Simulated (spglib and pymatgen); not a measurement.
BiOF structure problem

```cif
data_Bi6F6O6
_chemical_formula_sum 'Bi6 O6 F6'
_space_group_name_H-M_alt 'R-3m :H'
_space_group_IT_number 166
_space_group_name_Hall '-R 3 2"'
_cell_length_a 3.96593
_cell_length_b 3.96593
_cell_length_c 20.16921
_cell_angle_alpha 90.000
_cell_angle_beta 90.000
_cell_angle_gamma 120.000
loop_
_atom_site_label
_atom_site_type_symbol
_atom_site_symmetry_multiplicity
_atom_site_Wyckoff_symbol
_atom_site_fract_x
_atom_site_fract_y
_atom_site_fract_z
_atom_site_occupancy
Bi1 Bi 6 c 0.00000 0.00000 0.23937 1
O1 O 6 c 0.00000 0.00000 0.12808 1
F1 F 6 c 0.00000 0.00000 0.37796 1
```

Task: Compute the powder pattern for Fe Kα radiation (λ = 1.93735 Å).

Result: Simulated powder pattern, Fe Kα, λ = 1.93735 Å (kinematic, ideal powder, no thermal factors, no anomalous dispersion; the 30 strongest lines at most, above 1 %, up to 2θ = 90°):

```
2θ (°)  I/Imax (%)          hkl
------  ----------  -----------
16.57          7.4       (0003)
33.50           31       (0006)
34.67          100   (0 1 -1 2)
39.91           43   (1 0 -1 4)
43.48          6.9   (0 1 -1 5)
51.22          3.4       (0009)
52.06          6.9   (1 0 -1 7)
56.93           28   (0 1 -1 8)
58.48           34   (1 1 -2 0)
61.23          1.7   (1 1 -2 3)
67.69           10  (1 0 -1 10)
69.10           27   (1 1 -2 6)
69.81           15   (2 0 -2 2)
70.39          1.5   (0 0 0 12)
73.15          9.2   (0 2 -2 4)
73.58          6.3  (0 1 -1 11)
75.62          1.5   (2 0 -2 5)
81.43          6.2   (1 1 -2 9)
82.09          2.1   (0 2 -2 7)
86.08          9.4   (2 0 -2 8)
86.49          6.0  (1 0 -1 13)
```

Structure: Materials Project mp-759883, relaxed with DFT. (spglib and pymatgen; tolerance 0.01 Å.)
